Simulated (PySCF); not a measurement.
disilene (H4Si2), SMILES [SiH2]=[SiH2]. Atoms are numbered in the order given.

```xyz
6

Si    -1.0774    -0.0670     0.0000
Si     1.0774     0.0670     0.0000
H     -1.8219     0.2774     1.2299
H     -1.8219     0.2774    -1.2299
H      1.8219    -0.2774    -1.2299
H      1.8219    -0.2774     1.2299
```

The structure is a stationary point at B3LYP-D3(BJ)/def2-TZVP.

Two levels are set side by side: PBE/pcJ-1 (PySCF) and B3LYP/pcJ-1 (PySCF). One-bond couplings, all four terms, same geometry. Isotopes: 1H, 29Si. Differences are taken from unrounded values.

```
quantity           B3LYP
----------------  ------
¹J(Si1,Si2) (Hz)   197.1
¹J(Si1,H3) (Hz)   -238.7
¹J(Si1,H4) (Hz)   -238.7
¹J(Si2,H5) (Hz)   -238.6
¹J(Si2,H6) (Hz)   -238.7
```

Question: What does PBE give, and how far is it from B3LYP? (An estimate is asked for; the answer gives what the named calculation found.)

Answer: 
```csv
quantity,PBE,PBE minus B3LYP
"¹J(Si1,Si2) (Hz)",124.6,-72.5
"¹J(Si1,H3) (Hz)",-215.3,23.4
"¹J(Si1,H4) (Hz)",-215.3,23.4
"¹J(Si2,H5) (Hz)",-215.3,23.4
"¹J(Si2,H6) (Hz)",-215.3,23.4
```

Rough cost on one machine, each run with all the roots and properties that it gave: B3LYP against PBE within a factor of 2.
